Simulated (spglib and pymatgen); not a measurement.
## EuGe7Ir3 in R-3c

Space group R-3c, hexagonal axes (No. 167); a = b = 7.9797 Å, c = 21.0019 Å, α = β = 90.00°, γ = 120.00°

```tsv
atom	site	symmetry	x	y	z
Eu	6b	-3.	0.0000	0.0000	0.0000
Ge	36f	1	0.0141	0.2099	0.1360
Ge	6a	32	0.0000	0.0000	0.2500
Ir	18e	.2	0.3170	0.3170	0.7500
```

Question: Decompose the zone-centre vibrations into irreducible representations and say which are IR or Raman active.

Answer: Point group -3m, 22 atoms in the primitive cell, 66 modes. Γ = 4A1g + 6A2g + 10Eg + 5A1u + 7A2u + 12Eu. Acoustic: A2u + Eu. IR active: 6A2u + 11Eu. Raman active: 4A1g + 10Eg. Silent: 6A2g + 5A1u. (Labels as in phonopy's character tables, standard setting.)

Question: Can this crystal be polar, piezoelectric or chiral, and how many independent tensor components has it?

Answer: 
```
Quantity                                                                                              Result
------------------------  ----------------------------------------------------------------------------------
Point group                                                                                              -3m
Centre of inversion                                                                                      yes
Chiral (Sohncke) group                                                                                    no
Spontaneous polarisation                                                                           forbidden
Dielectric tensor                                                      2 independent; non-zero ε11, ε22, ε33
Piezoelectric tensor                                                                                all zero
Elastic tensor            6 independent; non-zero C11, C12, C13, C14, C22, C23, C24, C33, C44, C55, C56, C66
```

(Cartesian frame: a along x, b in the xy plane; Voigt indices.)

The structure is the DFT-relaxed one (GGA, GGA+U or r2SCAN) of Materials Project entry mp-1191379. Analysis: spglib and pymatgen, 0.01 Å.
